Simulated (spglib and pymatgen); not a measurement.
**EuCuSF structure problem**

EuCuSF: tetragonal, a = 3.9205 Å, b = 3.9205 Å, c = 8.6307 Å, α = 90.00°, β = 90.00°, γ = 90.00°.

Q: Compute d for (-1 2 -1) and (0 -2 3) and their interplanar angle.

A: d(-1 2 -1) = 1.718 Å, d(0 -2 3) = 1.620 Å, angle between normals 146.8°; both lie in the zone [432].

Q: Give the spacings of the planes (-2 -1 3) and (-2 0 3) and the angle between them.

A: d(-2 -1 3) = 1.497 Å, d(-2 0 3) = 1.620 Å, angle between normals 22.5°; both lie in the zone [-3 0 -2].

Q: Compute d for (101) and (201) and their interplanar angle.

A: d(101) = 3.569 Å, d(201) = 1.912 Å, angle between normals 11.6°; both lie in the zone [010].

Structure: Materials Project mp-21354, relaxed with DFT. By spglib and pymatgen, symprec 0.01 Å.
